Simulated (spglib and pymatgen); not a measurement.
BaTcO3: hexagonal, a = 5.7989 Å, b = 5.7989 Å, c = 13.9512 Å, α = 90.00°, β = 90.00°, γ = 120.00°.

### Question
Give the spacings of the planes (123) and (-1 -1 2) and the angle between them.

### Answer
d(123) = 1.757 Å, d(-1 -1 2) = 2.677 Å, angle between normals 134.0°; both lie in the zone [7 -5 1].

### Question
Compute d for (122) and (0 2 -1) and their interplanar angle.

### Answer
d(122) = 1.832 Å, d(0 2 -1) = 2.471 Å, angle between normals 31.7°; both lie in the zone [-6 1 2].

### Question
Give the spacings of the planes (230) and (-1 3 -2) and the angle between them.

### Answer
d(230) = 1.152 Å, d(-1 3 -2) = 1.832 Å, angle between normals 44.7°; both lie in the zone [-6 4 9].

Coordinates from mp-555174 of the Materials Project (computed, not measured). Worked out with spglib and pymatgen to 0.01 Å.
